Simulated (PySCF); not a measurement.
Gas-phase reaction: 4 HCHO (formaldehyde) + C4H8 (isobutene) ⇌ 4 CH3CHO (ethanal)

Energies from PySCF (xtb for GFN2), thermal terms from the rigid-rotor harmonic-oscillator model, ideal gas at 1 bar. 'Table' is the NASA 1993 thermochemical table (part measured, part estimated). † marks an energy on the PBE0/def2-TZVP geometry and frequencies; other levels use their own. 6-31G* has spherical d functions here. All species are closed-shell singlets. B3LYP is the form with VWN-RPA correlation. The harmonic model lacks anharmonicity and excited electronic states, which grow with temperature; levels with a mode under 35 cm⁻¹ are left out. Internal rotation in C4H8 (isobutene), CH3CHO (ethanal) is treated as a harmonic vibration of one conformer, which makes the entropy rough.

```csv
level,"ΔH°(298 K), kJ",minus table,"ΔG°(2500 K), kJ"
table,-213.3,-,58.9
B3LYP/6-31G*,-226.8,-13.5,32.5
BLYP/def2-TZVP†,-198.7,14.6,62.4
GFN2-xTB,-274.0,-60.7,0.0
M06-2X/def2-TZVP†,-217.9,-4.6,43.2
PBE/def2-SVP,-242.7,-29.4,12.7
ωB97M-V/def2-TZVP†,-221.0,-7.7,40.2
ωB97X-V/def2-TZVP†,-229.4,-16.1,31.7
```
